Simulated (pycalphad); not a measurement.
Effect of Mg content in Al-Mg

CALPHAD calculation (pycalphad, COST 507 light-alloy database (1999)), 1 atm. The data set is of 1999 and partly superseded. Amounts are mole fractions of atoms.

### Question
One of these alloys has its liquidus at 548 °C, its solidus at 436 °C, and holds hcp 0.70, ALMG_GAMMA 0.30 at 327 °C. Which?
A. Al-81.42Mg (wt.%)
B. Al-25.61Mg (wt.%)
C. Al-12.63Mg (wt.%)
D. Al-52.71Mg (wt.%)

### Answer
A, Al-81.42Mg (wt.%). The others: Al-12.63Mg (wt.%), liquidus 594, solidus 477; Al-25.61Mg (wt.%), liquidus 512, solidus 450; Al-52.71Mg (wt.%), liquidus 463, solidus 462

Database names, with the compositions (at.%) that they take in these runs: ALMG_GAMMA: Mg 55-60 Al 40-45.
